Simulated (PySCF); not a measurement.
trifluoroiodomethane (CF₃I), singlet, geometry from GFN2-xTB (core potentials on I); HF/def2-SVP (PySCF).

Input for PySCF:
```python
from pyscf import gto, scf

mol = gto.M(
    atom='''
F    -1.665358    1.188752   -0.236408
C    -1.182197   -0.023551   -0.030908
F    -1.667417   -0.476626    1.111300
F    -1.605462   -0.810502   -1.004000
I     0.972402    0.019372    0.025423
''',
    basis='def2-svp',
    ecp={'I': 'def2-svp'},
    charge=0,
    spin=0,
    verbose=3,
)

mf = scf.RHF(mol)
mf.kernel()
mf.analyze()
```

The log (banner, timings and long lists left out):

```
converged SCF energy = -632.547261071013
**** MO energy ****
MO #1   energy= -26.3596935544249  occ= 2
MO #2   energy= -26.3596775234007  occ= 2
MO #3   energy= -26.3596774600454  occ= 2
MO #4   energy= -11.5629519259099  occ= 2
MO #5   energy= -7.770953978906    occ= 2
MO #6   energy= -5.62903255519593  occ= 2
MO #7   energy= -5.61431234663052  occ= 2
MO #8   energy= -5.61431234637339  occ= 2
MO #9   energy= -2.32487251324271  occ= 2
MO #10  energy= -2.31839861880164  occ= 2
MO #11  energy= -2.31839861852063  occ= 2
MO #12  energy= -2.30328312533108  occ= 2
MO #13  energy= -2.30328312532646  occ= 2
MO #14  energy= -1.74843949658361  occ= 2
MO #15  energy= -1.64403952537439  occ= 2
MO #16  energy= -1.64403940938681  occ= 2
MO #17  energy= -1.01176042046438  occ= 2
MO #18  energy= -0.93174379115872  occ= 2
MO #19  energy= -0.859179502075434 occ= 2
MO #20  energy= -0.859179465373465 occ= 2
MO #21  energy= -0.800274478923427 occ= 2
MO #22  energy= -0.738017918077664 occ= 2
MO #23  energy= -0.738017897645764 occ= 2
MO #24  energy= -0.693670700390479 occ= 2
MO #25  energy= -0.693670665940858 occ= 2
MO #26  energy= -0.674904797450648 occ= 2
MO #27  energy= -0.511537416725375 occ= 2
MO #28  energy= -0.405173129320881 occ= 2
MO #29  energy= -0.405173125757907 occ= 2
MO #30  energy= 0.066566475346832  occ= 0
MO #31  energy= 0.305451670267662  occ= 0
MO #32  energy= 0.305451715587548  occ= 0
MO #33  energy= 0.372392059999584  occ= 0
MO #34  energy= 0.44074870498515   occ= 0
MO #35  energy= 0.525472257451124  occ= 0
MO #36  energy= 0.548564852835171  occ= 0
MO #37  energy= 0.548564857983579  occ= 0
Dipole moment(X, Y, Z, Debye):  1.28490,  0.02560,  0.03359
```
